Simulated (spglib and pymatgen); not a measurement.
This cell was written in a non-standard basis with a shifted origin.

```
Fe3H4(OF4)2
1.0
   -0.05219     6.83197     3.63637
   -8.09045     5.92418    -3.73709
    0.81497    -5.16279     1.47502
F Fe H O
8 3 4 2
Direct
  0.05579   0.38812   0.57277
  0.47462   0.67787   0.14993
  0.06318   0.67787   0.32705
  0.64201   0.38812   0.74521
  0.01276   0.73908   0.86091
  0.89579   0.96762   0.73177
  0.48201   0.96762   0.90421
  0.52504   0.61666   0.61607
  0.76890   0.67787   0.23849
  0.76890   0.17787   0.73849
  0.26890   0.67787   0.23849
  0.49290   0.09343   0.77807
  0.25336   0.26231   0.11583
  0.28444   0.09343   0.36115
  0.04490   0.26231   0.69891
  0.05945   0.21219   0.80713
  0.47835   0.14355   0.66985
```

Q: What is the symmetry of this crystal? Give space group, standard cell and sites.

A: Monoclinic, point group 2/m, Pearson symbol mS34; the primitive cell holds 17 atoms. Sites, in one of the equivalent choices of origin:

Space group C2/m (No. 12); a = 7.740 Å, b = 7.621 Å, c = 7.513 Å, α = γ = 90.00°, β = 118.01°

```json
[
 {"atom": "Fe", "site": "2a", "symmetry": "2/m", "x": "0.0000", "y": "0.0000", "z": "0.0000"},
 {"atom": "Fe", "site": "4f", "symmetry": "-1", "x": "0.2500", "y": "0.2500", "z": "0.5000"},
 {"atom": "H", "site": "8j", "symmetry": "1", "x": "0.2042", "y": "0.3958", "z": "0.0844"},
 {"atom": "O", "site": "4i", "symmetry": "m", "x": "0.2438", "y": "0.5000", "z": "0.0343"},
 {"atom": "F", "site": "8j", "symmetry": "1", "x": "0.1303", "y": "0.2069", "z": "0.2103"},
 {"atom": "F", "site": "4i", "symmetry": "m", "x": "0.3174", "y": "0.0000", "z": "0.5612"},
 {"atom": "F", "site": "4h", "symmetry": "2", "x": "0.5000", "y": "0.2943", "z": "0.5000"}
]
```

The structure is the DFT-relaxed one (GGA, GGA+U or r2SCAN) of Materials Project entry mp-696951. Worked out with spglib and pymatgen to 0.01 Å.
